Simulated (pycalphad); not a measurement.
All values are pycalphad results on the COST 507 light-alloy database (1999) (1 atm), not direct measurements. The data set is of 1999 and partly superseded. Phase fractions are per mole of atoms.

Problem. Give the equilibrium state of Sn-28.2Zr (at.%) at 1325 K.

Solution. 
```
T = 1325.00 K, P = 101325 Pa, N = 1 mol of atoms
G = -141416 J/mol, H = -33050 J/mol, S = 81.79 J/(mol K)  (SER reference)
chemical potentials (J/mol): Sn -109672, Zr -222238
phase             fraction      x(Sn)      x(Zr)
SN2ZR               0.7656     0.6667     0.3333
LIQUID              0.2344     0.8856     0.1144
```

Problem. Give the equilibrium state of Sn-28.2Zr (at.%) at 1475 K.

Solution. liquid, fraction 0.817, with 20.5 Zr at.%; SN3ZR5, fraction 0.183, with 62.5 Zr at.%.

Database names, with the compositions (at.%) that they take in these runs: SN3ZR5: Zr 62 Sn 38; SN2ZR: Sn 67 Zr 33.
